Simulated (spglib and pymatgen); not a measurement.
The cell below is in an arbitrary setting: basis, origin, orientation and order of atoms are not standard.

```cif
data_Al2Fe6
_chemical_formula_sum 'Al2 Fe6'
_space_group_name_H-M_alt 'P 1'
_space_group_IT_number 1
_cell_length_a 5.77428
_cell_length_b 7.07202
_cell_length_c 5.77428
_cell_angle_alpha 65.905
_cell_angle_beta 90.000
_cell_angle_gamma 35.264
loop_
_space_group_symop_operation_xyz
  'x, y, z'
loop_
_atom_site_label
_atom_site_type_symbol
_atom_site_fract_x
_atom_site_fract_y
_atom_site_fract_z
_atom_site_occupancy
Al1 Al 0.20211 0.13836 0.34157 1
Al2 Al 0.70211 0.13836 0.84157 1
Fe1 Fe 0.70211 0.13836 0.34157 1
Fe2 Fe 0.95211 0.63836 0.34157 1
Fe3 Fe 0.45211 0.63836 0.34157 1
Fe4 Fe 0.95211 0.63836 0.84157 1
Fe5 Fe 0.20211 0.13836 0.84157 1
Fe6 Fe 0.45211 0.63836 0.84157 1
```

Reduce this cell to its standard setting and name the space group.

Cubic, point group m-3m, Pearson symbol cF16; the primitive cell holds 4 atoms. Sites, in one of the equivalent choices of origin:

Space group Fm-3m (No. 225); a = b = c = 5.774 Å, α = β = γ = 90.00°

```tsv
atom	site	symmetry	x	y	z
Al	4a	m-3m	0.0000	0.0000	0.0000
Fe	4b	m-3m	0.5000	0.5000	0.5000
Fe	8c	-43m	0.2500	0.2500	0.2500
```

Structure: Materials Project mp-2018, relaxed with DFT. Analysis: spglib and pymatgen, 0.01 Å.
